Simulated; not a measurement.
## A failed many-body run on TiO2 (Imma)

What is wrong with this input for TiO2 (Imma)?

Calculated with an electronic-structure code; G0W0 on LDA, plane waves, PAW; PAW set soft_1.

## (1) Set-up

It takes space group Imma (No. 74, orthorhombic). The conventional cell has a = 5.946 Å, b = 6.575 Å, c = 6.575 Å, α = 90.00°, β = 90.00°, γ = 90.00°. Ti has 6 O at 1.94 to 2.00 Å nearest. Nearest to Ti lie 6 O at 1.96 to 2.00 Å. Nearest to O lie 3 Ti at 1.94 to 2.00 Å. O has 3 Ti at 1.96 to 2.00 Å nearest. Farther neighbours and most contacts between anions are not listed.

The cell and positions are those that the Materials Project relaxed with its own functionals (PBE, PBE+U or r2SCAN), kept fixed. This is not the form that TiO2 usually takes at ambient conditions.

## (2) First try

Input file input.yaml:

```yaml
crystal:
  lattice:
    - [-2.97316, 3.287369, 3.287402]
    - [2.97316, -3.287369, 3.287402]
    - [2.97316, 3.287369, -3.287402]
  atoms:
    - { symbol: Ti, position: [0.504755, 0.754755, 0.75] }
    - { symbol: Ti, position: [0.495245, 0.245245, 0.25] }
    - { symbol: Ti, position: [0.0, 0.0, 0.5] }
    - { symbol: Ti, position: [0.0, 0.5, 0.0] }
    - { symbol: O, position: [0.304919, 0.30477, 0.499851] }
    - { symbol: O, position: [0.195484, 0.250383, 0.945101] }
    - { symbol: O, position: [0.304919, 0.805068, 0.000149] }
    - { symbol: O, position: [0.805282, 0.250383, 0.554899] }
    - { symbol: O, position: [0.194718, 0.749617, 0.445101] }
    - { symbol: O, position: [0.804516, 0.749617, 0.054899] }
    - { symbol: O, position: [0.695081, 0.194932, 0.999851] }
    - { symbol: O, position: [0.695081, 0.69523, 0.500149] }
kpoints:
  mp_grid: { grid: [4, 4, 4] }
hamiltonian:
  xc: lda
  pseudopotentials: { kind: paw, paw: { folder: soft_1 }, xc_functional: pbe }
scf:
  occupations: { method: fixed }
gw:
  n_empty_bands: 135
  ecut_chi: 60
  qp_bands: [v4, c4]
  qp_kpoints: []
  bse: { transition_bands: [v2, c2], scissors: -2.8 }
```

Started as:

```console
dft run input.yaml --threads 2 --pin off --max-ram 92160MiB --backend cuda --events-out ev --progress --plain --runs-dir out --devices 1 --max-vram 13GiB
```

Numbers of over 12 decimals in the logs are rounded to 6 here.

Log:

```text
GPUs: using 1 of 1 available (devices: 1).
Engine: dft, x86_64-unknown-linux-gnu
Pseudopotentials: kind: paw
Pseudopotential: Ti, paw, valence charge 12, recommended cutoff 420 eV (normal), soft_1/Ti.paw
Pseudopotential: O, paw, valence charge 6, recommended cutoff 420 eV (normal), soft_1/O.paw
Functional definition: SPW92
  exchange = slater_x
  correlation = pw_c
device memory: the entry about to start is reckoned to put 2.2 GiB on a device that reports 35.4 GiB free (of which the cap on the GPU budget leaves the run 13.0 GiB)
GPU FFT provider: cuFFT
GPU libraries: cuBLAS 13.8.2, cuFFT 12.4.0, cuSOLVER 12.3.4
Crystal: 12 atoms, lattice volume = 128.523 Å³
Basis set: ecut = 420 eV, 2497 PW (Γ)
Bands: 60, of which v1, the nominal top of the filled ones, is band 48 counted from 1 (47 counted from 0)
Symmetry: 8 space group operations
Space group: Imma (ITA 74), of the structure as read, at distance tolerance 5.0e-5 Å
k-points: 18 of 64
Non-local potential: Ti, projectors of the file, l = 0: 3, l = 1: 2, l = 2: 3, l = 3: 1
Non-local potential: O, projectors of the file, l = 0: 2, l = 1: 2, l = 2: 1
PAW form: soft (Blöchl's): semilocal exchange-correlation on the pseudo side does not see the compensation charge
PAW frozen core: Ti, regenerated for the run's functional, and the local potential with it (the file was generated under x = pbe(κ = 0.804, μ = 0.219515), c = pbe(β = 0.066725))
PAW frozen core: O, regenerated for the run's functional, and the local potential with it (the file was generated under x = pbe(κ = 0.804, μ = 0.219515), c = pbe(β = 0.066725))
PAW one-centre angular grid: Ti, 590 points (default); XC on 64 Gauss nodes
PAW one-centre angular grid: O, 110 points (default); XC on 64 Gauss nodes
Initial density: superposition of atomic densities (chi_scale 0.1, normalization cell, long waves kept (reshape's long-wave potential 0.00 eV rms))
Initial wavefunctions: pseudopotential atomic-orbital guess
GPU buffer pool allocated for 64000 grid points (all kernels)
GPU transforms: local potential and band sums: pruned to the plane-wave sphere, on 40×40×40
Functional: x = slater, c = lda
SCF iter   1: F=—  HF=-14260.882082 eV  |F-HF|=—  |Δ(HF+E_count)|=         —  Δρ=5.01e-2  dr2=2.94e0  ethr=3.10e-3  ⟨swp⟩=3.1  Hψ=3181  notcnv=0  defer=113
preconditioner: auto → Resta (q_TF=auto, 2.599 Å⁻¹)  ε∞=8.9  [insulator: Δε(μ)=1.805 eV  Ē_g=9.298 eV  n_scr=42 (ndim 8)  ℏωp=26.2 eV  f_vac=0.000  ε∞_Penn≈8.9]
SCF iter   2: F=—  HF=-14260.684251 eV  |F-HF|=—  |Δ(HF+E_count)|=   1.98e-1  Δρ=3.09e-2  dr2=9.99e-1  ethr=3.06e-3  ⟨swp⟩=3.0  Hψ=1909  notcnv=0  defer=112
SCF iter   3: F=—  HF=-14260.608751 eV  |F-HF|=—  |Δ(HF+E_count)|=   7.55e-2  Δρ=2.27e-2  dr2=6.99e-1  ethr=1.04e-3  ⟨swp⟩=2.0  Hψ=1495  notcnv=0  defer=130
SCF iter   4: F=—  HF=-14260.479971 eV  |F-HF|=—  |Δ(HF+E_count)|=   1.29e-1  Δρ=4.10e-3  dr2=2.04e-2  ethr=7.28e-4  ⟨swp⟩=2.0  Hψ=1630  notcnv=0  defer=118
SCF iter   5: F=—  HF=-14260.482254 eV  |F-HF|=—  |Δ(HF+E_count)|=   2.28e-3  Δρ=1.33e-3  dr2=2.98e-3  ethr=2.12e-5  ⟨swp⟩=2.0  Hψ=1350  notcnv=0  defer=173
SCF iter   6: F=—  HF=-14260.482177 eV  |F-HF|=—  |Δ(HF+E_count)|=   7.78e-5  Δρ=3.42e-4  dr2=1.40e-4  ethr=3.11e-6  ⟨swp⟩=2.0  Hψ=1441  notcnv=0  defer=173
SCF iter   7: F=—  HF=-14260.482203 eV  |F-HF|=—  |Δ(HF+E_count)|=   2.61e-5  Δρ=3.61e-4  dr2=1.80e-4  ethr=1.45e-7  ⟨swp⟩=2.0  Hψ=1601  notcnv=0  defer=177
SCF iter   8: F=—  HF=-14260.482174 eV  |F-HF|=—  |Δ(HF+E_count)|=   2.87e-5  Δρ=4.64e-5  dr2=2.42e-6  ethr=1.45e-7  ⟨swp⟩=2.0  Hψ=1439  notcnv=0  defer=107
SCF iter   9: F=—  HF=-14260.482174 eV  |F-HF|=—  |Δ(HF+E_count)|=   6.71e-8  Δρ=3.35e-5  dr2=1.27e-6  ethr=2.52e-9  ⟨swp⟩=2.0  Hψ=1660  notcnv=0  defer=101
SCF iter  10: F=-14260.482174 eV  HF=-14260.482174 eV  |F-HF|=2.11e-8  |Δ(HF+E_count)|=   2.46e-7  Δρ=5.45e-6  dr2=3.31e-8  ethr=1.04e-10  ⟨swp⟩=7.8  Hψ=3773  notcnv=0
SCF 1 converged in 10 iterations: F = -14260.482174 eV  dr2 = 3.31e-8
[...]
device memory: the entry about to start is reckoned to put 2.7 GiB (of the 2.8 GiB reckoned in all, the device holds 0.1 GiB already) on a device that reports 35.3 GiB free (of which the cap on the GPU budget leaves the run 13.0 GiB)
NSCF: frozen V_eff on 18 k-points
[...]
WARN: gw: not made: G₀W₀ refused: gw.bse.scissors = -2.8 eV closes the least direct gap, 1.759230 eV on the levels of the self-consistent loop at fractional k = (0.000000, 0.000000, 0.000000) (k-index 0, counted from 0). Give a shift above -1.758832 eV, or none. The gap that is left must also exceed the exciton binding energy, and this is tested only in the Bethe–Salpeter solve. The run goes on to what it still can, and will not end as completed
SCF converged after 10 iterations
Free energy (F): -14260.482174 eV
Harris-Foulkes:  -14260.482174 eV  (|F-HF|=2.11e-8)
Internal energy: -14260.482174 eV  (E = F + TS)
E sigma→0 (E₀):  -14260.482174 eV
Fermi energy:    8.240641 eV
--- Per-component energies (eV) ---
  E_band       = -848.956087
  E_kinetic    = 2442.097493
  E_local      = -6499.974173  (includes V_loc(G=0)·N_el)
  E_nonlocal   = 676.919189
  E_hartree    = 2434.257801
  E_xc         = -1022.746438
  E_vxc        = -1303.008439  (∫ρ·V_xc dr)
  E_paw        = -5175.769179  (= ΣΔE_a)
  E_vpaw       = -1033.507007  (= ΣTr[D̂ρ^β])
  E_aug_tail   = 0.006073  (compensation charges beyond the density's cutoff)
  E_ewald      = -7117.352114
  E_core_change = 2.079174  (= ΣΔE_core)
  E_smearing   = -0.000000  (= −TS)
  E_closure    = 0.000000  (closes the sum)
  Σ components = -14260.482174   (vs F -14260.482174, Δ=0.00e0)
--- Band table (eV; the first three rows and the last of 18) ---
  k-point 0: bands = [... 44 lower, 7.5749, 7.8051, 7.8067, 8.2406, 9.9999, 10.2605, 10.5525, 10.6057, ... 8 higher]
  k-point 1: bands = [... 44 lower, 7.3480, 7.3961, 7.5038, 8.0317, 10.3631, 10.4515, 10.5057, 10.6958, ... 8 higher]
  k-point 2: bands = [... 44 lower, 7.0331, 7.0331, 7.6194, 7.6194, 10.3999, 10.3999, 10.7774, 10.7774, ... 8 higher]
  k-point 17: bands = [... 44 lower, 6.9856, 6.9882, 7.1823, 7.1864, 10.0299, 10.0382, 10.6492, 10.6512, ... 8 higher]
```

The job ended after 5.5 s (1 × NVIDIA H100 80GB HBM3 (shared by 6 runs) with 2 threads of AMD EPYC 7R13 (Zen 3), shared host; peak memory 0.92 GiB).

Reading the cycles: dr2 is the Hartree energy of the density residual (eV), the measure of convergence; HF is the Harris–Foulkes estimate of the energy, which meets the free energy F at convergence.

Q: What is the fault?

The self-consistent loop converged; the step after it was not made. The program's words: G₀W₀ refused: gw.bse.scissors = -2.8 eV closes the least direct gap, 1.759230 eV on the levels of the self-consistent loop at fractional k = (0.000000, 0.000000, 0.000000) (k-index 0, counted from 0). Give a shift above -1.758832 eV, or none. The gap that is left must also exceed the exciton binding energy, and this is tested only in the Bethe–Salpeter solve

The fault: negative scissors that close the gap. A shift more negative than minus the least direct gap leaves transitions of zero or negative energy.

## (3) A better input

G0W0 replaces the xc potential by the self-energy, built once from these orbitals. Only a window of levels is corrected, while the sums run over the empty bands that the input names. This step takes PAW set soft_1 files.

Changes to input.yaml since step 2:

```diff
@@ -26,6 +26,6 @@
 gw:
-  n_empty_bands: 135
-  ecut_chi: 60
+  n_empty_bands: 291
+  ecut_chi: 100
   qp_bands: [v4, c4]
-  qp_kpoints: []
-  bse: { transition_bands: [v2, c2], scissors: -2.8 }
+  qp_kpoints: band_edges
+  screening: { model: godby_needs }
```

Log:

```text
GPUs: using 1 of 1 available (devices: 1).
[...]
GPU FFT provider: cuFFT
GPU libraries: cuBLAS 13.8.2, cuFFT 12.4.0, cuSOLVER 12.3.4
Crystal: 12 atoms, lattice volume = 128.523 Å³
Basis set: ecut = 420 eV, 2497 PW (Γ)
Bands: 60, of which v1, the nominal top of the filled ones, is band 48 counted from 1 (47 counted from 0)
Symmetry: 8 space group operations
[...]
k-points: 18 of 64
[...]
GPU buffer pool allocated for 64000 grid points (all kernels)
[...]
SCF iter   1: F=—  HF=-14260.882082 eV  |F-HF|=—  |Δ(HF+E_count)|=         —  Δρ=5.01e-2  dr2=2.94e0  ethr=3.10e-3  ⟨swp⟩=3.1  Hψ=3181  notcnv=0  defer=113
[...]
SCF iter  10: F=-14260.482174 eV  HF=-14260.482174 eV  |F-HF|=2.11e-8  |Δ(HF+E_count)|=   2.46e-7  Δρ=5.45e-6  dr2=3.31e-8  ethr=1.04e-10  ⟨swp⟩=7.8  Hψ=3773  notcnv=0
SCF 1 converged in 10 iterations: F = -14260.482174 eV  dr2 = 3.31e-8
[...]
0    45      7.5749   -26.3119     4.6536   -21.7989  0.7710     7.7154     7.7156  root
     0    46      7.8051   -25.9419     4.5652   -21.5681  0.7684     7.9962     7.9964  root
     0    47      7.8067   -25.9474     4.5679   -21.5704  0.7684     7.9974     7.9976  root
     0    48      8.2406   -25.8502     4.6880   -21.3653  0.7620     8.4436     8.4439  root
     0    49      9.9999   -13.4009    -6.8760   -22.0281  0.7753    11.7699    11.7511  root
     0    50     10.2605   -13.3261    -6.5872   -21.5849  0.7778    11.9483    11.9321  root
     0    51     10.5525   -13.6377    -7.0205   -22.4035  0.7690    12.3149    12.2979  root
     0    52     10.6057   -13.7102    -7.1749   -22.6671  0.7698    12.4093    12.3878  root
[...]
17    49     10.0299   -13.5427    -6.7324   -22.0065  0.7763    11.7798    11.7613  root
    17    50     10.0382   -13.5482    -6.7301   -22.0105  0.7763    11.7891    11.7704  root
    17    51     10.6492   -13.7198    -7.3522   -22.9007  0.7694    12.4985    12.4779  root
    17    52     10.6512   -13.7249    -7.3441   -22.8944  0.7694    12.4988    12.4765  root
[key lines of the parts left out:]
SCF converged after 10 iterations
Free energy (F): -14260.482174 eV
Fermi energy:    8.240641 eV
```

The job ended after 67 s (1 × NVIDIA H100 80GB HBM3 (shared by 6 runs) with 2 threads; peak memory 2.3 GiB).

This step gave:

| Quantity | Value |
| --- | --- |
| bands summed | 339 |
| plasmon-pole fit frequency | 32.09 eV |
| RPA ε∞ on this mesh (eigenvalues) | 7.548, 7.563, 9.086 |
| plane waves in the screening matrix | 297 |
| q-points in the mesh | 64 |
| G0W0 gap on the mesh | 3.246 eV |
| k of the valence top | 0, 0, 0 |
| k of the conduction bottom | 0, -0.5, -0.5 |
| starting gap on the mesh | 1.759 eV |
| Z at the valence top | 0.7620 |
| Z at the conduction bottom | 0.7754 |
| least direct G0W0 gap on the computed points | 3.307 eV |

The gap on the mesh goes from 1.76 eV to 3.25 eV, a correction of +1.49 eV, though a band edge has moved to another state.

## (4) Summary of results

| Item | Value |
| --- | --- |
| first try | the many-body step was refused after 5.5 s |
| better run | G0W0 gap on the mesh 3.25 eV (4×4×4 mesh, 291 empty bands, screening to 100 eV, plasmon pole, PAW set soft_1 files) |

In words: The second run differs in: empty bands, screening cutoff (eV), points asked and exciton step. Bands and cutoff are finite, so the gap is not at the basis limit. The miss can reach some tenths of an eV and take either sign; the mesh is an error of its own.

[Paths, hosts, dates, memory and timing lines, banners, echoed tables and standing remarks are left out of the program output.]

[Logs are printed without paths, hosts, clocks, repeated set-up lines and the standing remarks that a program may print on its own settings, such as how far it seeks lower states.]

[Runs of the session that timed out or met a known fault of the program may be left out.]

[Cells called generated may have been cut or substituted from an entry of the Crystallography Open Database or the Materials Project.]

[Hosts, paths, dates, database ids (printed as entryN), source tags and the programs' standing remarks are cut or masked in the printed files.]
